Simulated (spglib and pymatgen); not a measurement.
```
CELL_PARAMETERS angstrom
      3.68121    -3.19680     0.00000
      3.68121     3.19680     0.00000
      0.00000     0.00000     8.68812
ATOMIC_POSITIONS crystal
  Al 0.67675 0.67675 0.50000
  Al 0.32325 0.32325 0.50000
  Al 0.32325 0.32325 0.00000
  Al 0.67675 0.67675 0.00000
  Al 0.85273 0.14727 0.09882
  Al 0.14727 0.85273 0.90118
  Al 0.14727 0.85273 0.59882
  Al 0.85273 0.14727 0.40118
  Al 0.60930 0.02648 0.75000
  Al 0.39070 0.97352 0.25000
  Al 0.02648 0.60930 0.25000
  Al 0.97352 0.39070 0.75000
  Fe 0.53831 0.46169 0.25000
  Fe 0.46169 0.53831 0.75000
```

### Question
Give it as an XYZ file.

### Answer

```xyz
14
Lattice="3.6812 -3.1968 0.0000 3.6812 3.1968 0.0000 0.0000 0.0000 8.6881" Properties=species:S:1:pos:R:3 pbc="T T T"
Al     4.9825     0.0000     4.3441
Al     2.3799     0.0000     4.3441
Al     2.3799     0.0000     0.0000
Al     4.9825     0.0000     0.0000
Al     3.6812    -2.2552     0.8586
Al     3.6812     2.2552     7.8296
Al     3.6812     2.2552     5.2026
Al     3.6812    -2.2552     3.4855
Al     2.3404    -1.8632     6.5161
Al     5.0220     1.8632     2.1720
Al     2.3404     1.8632     2.1720
Al     5.0220    -1.8632     6.5161
Fe     3.6812    -0.2449     2.1720
Fe     3.6812     0.2449     6.5161
```

Structure: Materials Project mp-570001, relaxed with DFT. (spglib and pymatgen; tolerance 0.01 Å.)
